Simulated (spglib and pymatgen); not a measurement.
## Tm2C(NO)2: a form to analyse

```
Tm2C(NO)2
1.0
    3.66410     0.00000     0.00000
   -1.83205     3.17320     0.00000
    0.00000     0.00000     8.13480
Tm C N O
2 1 2 2
Direct
  0.33333   0.66667   0.82419
  0.66667   0.33333   0.17581
  0.00000   0.00000   0.50000
  0.00000   0.00000   0.65190
  0.00000   0.00000   0.34810
  0.66667   0.33333   0.89737
  0.33333   0.66667   0.10263
```

Task: Give the reciprocal lattice vectors (with 2π) and the volume of the Brillouin zone.

Result: rows in 1/Å:
```
1.7148  0.9900  0.0000
0.0000  1.9801  0.0000
0.0000  0.0000  0.7724
```

Zone volume 2.623 Å⁻³.

Task: Reduce the Γ-centred 7×7×3 Monkhorst–Pack mesh by symmetry and time reversal: how many points are left?

Result: 20 of 147.

The structure is the DFT-relaxed one (GGA, GGA+U or r2SCAN) of Materials Project entry mp-13039. Worked out with spglib and pymatgen to 0.01 Å.
